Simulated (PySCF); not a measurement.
Gas-phase reaction: 2 BF3.NH3 + 4 BH2 → 4 BH3 + 2 BF3 + N2H2

Method: PySCF energies plus ideal-gas RRHO corrections (1 bar). S°(298 K) at PBE0/def2-TZVP differs from the NASA 1993 table for BH2 (+14 J/mol/K); whether the harmonic model or the table's entry is off was not settled. † marks an energy on the PBE0/def2-TZVP geometry and frequencies; other levels use their own. MP2 and CCSD(T) freeze the core. 6-31G* has spherical d functions here. Open shells (unrestricted): BH2 (multiplicity 2); the rest are closed-shell singlets. B3LYP is the form with VWN-RPA correlation. Adducts (BF3.NH3) have no counterpoise correction, and HF, PBE, BLYP, B3LYP and PBE0 lack dispersion. BF3.NH3: computed as isolated molecules; such fragments, hydroxides, amides, oligomers or adducts are transient or little studied in the gas. MP2 isn't extrapolated to the basis-set limit; its ΔH°(298 K) is -393.4 kJ in def2-SVP and -404.9 kJ in def2-TZVPP. CCSD(T) isn't extrapolated to the basis-set limit; its ΔH°(298 K) is -419.6 kJ in def2-SVP and -423.1 kJ in def2-TZVPP. The harmonic model lacks anharmonicity and excited electronic states, which grow with temperature; levels with a mode under 35 cm⁻¹ are left out. Internal rotation in BF3.NH3 is treated as a harmonic vibration of one conformer, which makes the entropy rough.

```tsv
level	ΔE electronic, kJ	ΔH°(298 K), kJ	ΔS°(298 K), J/K	ΔG°(600 K), kJ
B3LYP/6-31G*	-478	-490	100	-545
BLYP/def2-TZVP†	-467	-480	103	-537
CCSD(T)/def2-SVP†	-407	-420	103	-477
HF/6-31G*	-316	-329	105	-389
M06-2X/def2-TZVP†	-400	-413	103	-471
MP2/def2-SVP†	-381	-393	103	-451
PBE/def2-TZVP†	-408	-420	103	-478
LDA/def2-TZVP†	-378	-391	103	-448
ωB97X-V/def2-TZVP†	-434	-447	103	-504
```
ΔH° is lowest at B3LYP/6-31G* and highest at HF/6-31G*. No reference value is set beside these.
